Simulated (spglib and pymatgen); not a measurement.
Film: Eu(MgBi)2, P-3m1 (No. 164), a = b = 4.8133 Å, c = 7.8588 Å, α = β = 90.00°, γ = 120.00°.

Substrate: ZnO, P6₃mc (No. 186), a = b = 3.2373 Å, c = 5.2221 Å, α = β = 90.00°, γ = 120.00°; face (001).

Q: Find a small coincidence cell for low-index faces of Eu(MgBi)2 on ZnO (001), and its misfit.

A: Several could match; the one computed here: lattice matching after Zur and McGill, cells up to 250 Å², about 3 % in length and 1 % in angle, strain as put on the film; geometry alone, chemistry at the interface ignored.

| film face | film meshes | substrate meshes | area (Å²) | side 1 (Å) | side 2 (Å) | angle (°) | strain 1 (%) | strain 2 (%) |
|---|---|---|---|---|---|---|---|---|
| (001) | 3 | 7 | 63.5 | 8.57 | 8.57 | 60.0 | +2.7 | +2.7 |
| (100) | none | – | – | – | – | – | – | – |
| (110) | none | – | – | – | – | – | – | – |
| (012) | 2 | 12 | 108.9 | 9.71 | 11.21 | 90.0 | +0.9 | -2.1 |

ZnO: The structure is the DFT-relaxed one (GGA, GGA+U or r2SCAN) of Materials Project entry mp-2133.

Coordinates from mp-1006146 of the Materials Project (computed, not measured). Analysis: spglib and pymatgen, 0.01 Å.
